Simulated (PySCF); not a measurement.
Gas-phase reaction: Ge2O2 + 2 COS = 2 GeS + 2 CO2

Computed with PySCF and rigid-rotor harmonic-oscillator thermochemistry at 1 bar. † marks an energy on the PBE0/def2-TZVP geometry and frequencies; other levels use their own. MP2 and CCSD(T) freeze the core. 6-31G* has spherical d functions here. All species are closed-shell singlets. Ge: all electrons, no relativistic terms. Ge2O2: computed as isolated molecules; such fragments, hydroxides, amides, oligomers or adducts are transient or little studied in the gas. MP2 isn't extrapolated to the basis-set limit; its ΔH°(298 K) is -61.6 kJ in def2-SVP and 23.1 kJ in def2-TZVPP. CCSD(T) isn't extrapolated to the basis-set limit; its ΔH°(298 K) is -86.4 kJ in def2-SVP and 1.4 kJ in def2-TZVPP. The harmonic model lacks anharmonicity and excited electronic states, which grow with temperature; levels with a mode under 35 cm⁻¹ are left out.

| level | ΔE electronic, kJ | ΔH°(298 K), kJ | ΔS°(298 K), J/K | ΔG°(1000 K), kJ |
|---|---|---|---|---|
| BLYP/def2-TZVP† | -27 | -21 | 138 | -154 |
| CCSD(T)/def2-TZVPP† | -4 | 1 | 138 | -131 |
| HF/6-31G* | -125 | -119 | 141 | -255 |
| MP2/def2-TZVPP† | 18 | 23 | 138 | -109 |
| PBE/def2-SVP | -48 | -43 | 134 | -171 |
| PBE0/def2-QZVP† | -18 | -13 | 138 | -145 |
| LDA/def2-TZVP† | 35 | 40 | 138 | -93 |
| ωB97X-V/def2-TZVP† | 9 | 14 | 138 | -119 |
ΔH° is lowest at HF/6-31G* and highest at LDA/def2-TZVP†. No reference value is set beside these.
